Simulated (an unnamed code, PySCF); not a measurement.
Reaction (SMILES): FC(F)(F)Br [bromo(trifluoro)methane] + 4 [H][H] (H2) → Br (HBr) + C (CH4) + 3 F (HF)
Geometries: B3LYP-D3(BJ)/def2-TZVP minima from the unnamed code. Frequencies are from the unnamed code or PySCF.

Quantity: energy of full hydrogenation (enthalpy at 298 K, with B3LYP-D3(BJ) rigid-rotor harmonic-oscillator terms), in kJ/mol. Correlated levels leave the core frozen unless marked. No spin-orbit coupling. Frozen are the shells of the preceding noble gas and the d and f shells that filled before the atom's block. Non-relativistic. CBS marks a two-point X^-3 extrapolation of the correlation energy; Hartree-Fock from the larger set.

```json
[
 {"level": "HF/aug-cc-pVDZ", "program": "unnamed code", "energy of full hydrogenation (kJ/mol)": "-342.7", "minus last row": "-62.8"},
 {"level": "HF/aug-cc-pVTZ", "program": "unnamed code", "energy of full hydrogenation (kJ/mol)": "-299.5", "minus last row": "-19.6"},
 {"level": "HF/cc-pVTZ", "program": "unnamed code", "energy of full hydrogenation (kJ/mol)": "-288.1", "minus last row": "-8.2"},
 {"level": "SVWN5/def2-TZVPD", "program": "unnamed code", "energy of full hydrogenation (kJ/mol)": "-225.4", "minus last row": "54.5"},
 {"level": "PBE0-D4/def2-TZVP", "program": "unnamed code + dftd4", "energy of full hydrogenation (kJ/mol)": "-241.2", "minus last row": "38.7"},
 {"level": "r2SCANh-D4/def2-TZVPD", "program": "unnamed code + dftd4", "energy of full hydrogenation (kJ/mol)": "-236.1", "minus last row": "43.8"},
 {"level": "r2SCAN0/def2-TZVPD", "program": "unnamed code", "energy of full hydrogenation (kJ/mol)": "-253.2", "minus last row": "26.7"},
 {"level": "HSE06-D4/def2-TZVPD", "program": "unnamed code + dftd4", "energy of full hydrogenation (kJ/mol)": "-261.7", "minus last row": "18.2"},
 {"level": "CAM-B3LYP-D4/def2-TZVPD", "program": "unnamed code + dftd4", "energy of full hydrogenation (kJ/mol)": "-256.4", "minus last row": "23.5"},
 {"level": "PBE-QIDH/def2-TZVPD", "program": "unnamed code", "energy of full hydrogenation (kJ/mol)": "-273.0", "minus last row": "6.9"},
 {"level": "MP2/STO-3G", "program": "unnamed code", "energy of full hydrogenation (kJ/mol)": "139.1", "minus last row": "419.0"},
 {"level": "CCSD/STO-3G", "program": "unnamed code", "energy of full hydrogenation (kJ/mol)": "135.3", "minus last row": "415.2"},
 {"level": "CCSD/cc-pVQZ", "program": "unnamed code", "energy of full hydrogenation (kJ/mol)": "-291.2", "minus last row": "-11.3"},
 {"level": "CCSD(T)/cc-pVDZ", "program": "unnamed code", "energy of full hydrogenation (kJ/mol)": "-246.1", "minus last row": "33.8"},
 {"level": "CCSD(T)/CBS(cc-pVTZ,cc-pVQZ)", "program": "unnamed code", "energy of full hydrogenation (kJ/mol)": "-279.9", "minus last row": "0.0"}
]
```
